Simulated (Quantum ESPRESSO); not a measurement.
Worked example: self-consistent single point of a sheet of PtSe2 (3 atoms in the cell) in Quantum ESPRESSO.

Computed with vdW-DF2, SSSP 1.1.2 efficiency (PBE) pseudopotentials (plane waves; Quantum ESPRESSO).

```xyz
3
Lattice="3.6677 0.0000 0.0000 -1.8338 3.1763 0.0000 0.0000 0.0000 16.9820" Properties=species:S:1:pos:R:3 pbc="T T T"
Pt    -0.0760     0.0469     8.5458
Se     0.0847     2.1506     9.9175
Se     1.8251     0.9788     7.0097
```

Reference input (self-consistent single point, DFT, PBE, plane waves, SSSP 1.1.2 efficiency (PBE) pseudopotentials): ecutwfc = 40 Ry; ecutrho = 320 Ry; occupations = smearing; smearing = marzari-vanderbilt; degauss = 0.019992 Ry; potentials = {Pt: pt_pbe_v1.4.uspp.F.UPF, Se: Se_pbe_v1.uspp.F.UPF}; K_POINTS = automatic 8 8 1 0 0 0; conv_thr = 1e-11 Ry; mixing_beta = 0.2. This run's input differs from it in these lines:

```diff
@@ -16,2 +16,3 @@
   degauss = 0.019992
+  input_dft = 'vdw-df2'
 /
```

Log, with long lists cut:

```
     Self-consistent Calculation

     iteration #  1     ecut=    40.00 Ry     beta= 0.20

     negative rho (up, down):  1.820E-01 0.000E+00

     WARNING: integrated charge=    28.00049974, expected=    28.00000000

     total energy              =    -299.94313724 Ry
     estimated scf accuracy    <       2.03474251 Ry

     iteration #  2     ecut=    40.00 Ry     beta= 0.20
     Minimization algorithm failed to find Fermi energy: reverting to bisection
     Possible cause: smearing is larger than the electronic band-gap.

     negative rho (up, down):  1.808E-01 0.000E+00

   [... lines left out ...]

     iteration # 16     ecut=    40.00 Ry     beta= 0.20
     Minimization algorithm failed to find Fermi energy: reverting to bisection
     Possible cause: smearing is larger than the electronic band-gap.

     negative rho (up, down):  1.764E-01 0.000E+00

     total energy              =    -300.22315122 Ry
     estimated scf accuracy    <          1.4E-11 Ry

     iteration # 17     ecut=    40.00 Ry     beta= 0.20
     Minimization algorithm failed to find Fermi energy: reverting to bisection
     Possible cause: smearing is larger than the electronic band-gap.

     negative rho (up, down):  1.764E-01 0.000E+00
     End of self-consistent calculation

     the Fermi energy is    -0.4460 ev

!    total energy              =    -300.22315137 Ry
     estimated scf accuracy    <          9.3E-12 Ry
     smearing contrib. (-TS)   =       0.00137639 Ry
     internal energy E=F+TS    =    -300.22452776 Ry

     convergence has been achieved in  17 iterations

     negative rho (up, down):  1.764E-01 0.000E+00

     Forces acting on atoms (cartesian axes, Ry/au):

     atom    1 type  1   force =     0.06803243   -0.02448111   -0.04900190
     atom    2 type  2   force =    -0.04989660   -0.00196452    0.03800613
     atom    3 type  2   force =    -0.01813583    0.02644563    0.01099577

     Total force =     0.112766     Total SCF correction =     0.000019

     negative rho (up, down):  1.764E-01 0.000E+00
          total   stress  (Ry/bohr**3)                   (kbar)     P=       21.02
   0.00022456   0.00004193  -0.00005739           33.03        6.17       -8.44
   0.00004193   0.00016331  -0.00006124            6.17       24.02       -9.01
  -0.00005739  -0.00006124   0.00004077           -8.44       -9.01        6.00

   JOB DONE.
```

The run converged in 17 iterations. Against the reference run the largest force goes from 2.071 to 2.246 eV/Å. The full log also holds: “WARNING: integrated charge=    28.00049974, expected=    28.00000000”. The full log also holds: “WARNING: integrated charge=    28.00040736, expected=    28.00000000”.

The starting cell was generated: these elements placed on a structure prototype, without a prior relaxation; it need not be a known phase or ordering of this composition. Its atoms were displaced at random. Spin polarisation is off. Forces in this geometry exceed 1 eV/Å.

Cost on one core of a shared machine: roughly 6 min.
